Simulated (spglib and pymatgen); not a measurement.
```cif
data_Br6Mo2
_chemical_formula_sum 'Mo2 Br6'
_space_group_name_H-M_alt 'P63/mcm'
_space_group_IT_number 193
_space_group_name_Hall '-P 6c 2'
_cell_length_a 7.52590
_cell_length_b 7.52590
_cell_length_c 6.04707
_cell_angle_alpha 90.000
_cell_angle_beta 90.000
_cell_angle_gamma 120.000
loop_
_atom_site_label
_atom_site_type_symbol
_atom_site_symmetry_multiplicity
_atom_site_Wyckoff_symbol
_atom_site_fract_x
_atom_site_fract_y
_atom_site_fract_z
_atom_site_occupancy
Mo1 Mo 2 b 0.00000 0.00000 0.00000 1
Br1 Br 6 g 0.28134 0.28134 0.75000 1
```

Question: Do the factor-group analysis of the Γ-point phonons.

Answer: Point group 6/mmm, 8 atoms in the primitive cell, 24 modes. Γ = A1g + A2g + B2g + E1g + 2E2g + 2A2u + 2B1u + B2u + 3E1u + 2E2u. Acoustic: A2u + E1u. IR active: A2u + 2E1u. Raman active: A1g + E1g + 2E2g. Silent: A2g + B2g + 2B1u + B2u + 2E2u. (Labels as in phonopy's character tables, standard setting.)

Coordinates from mp-1205355 of the Materials Project (computed, not measured). Worked out with spglib and pymatgen to 0.01 Å.
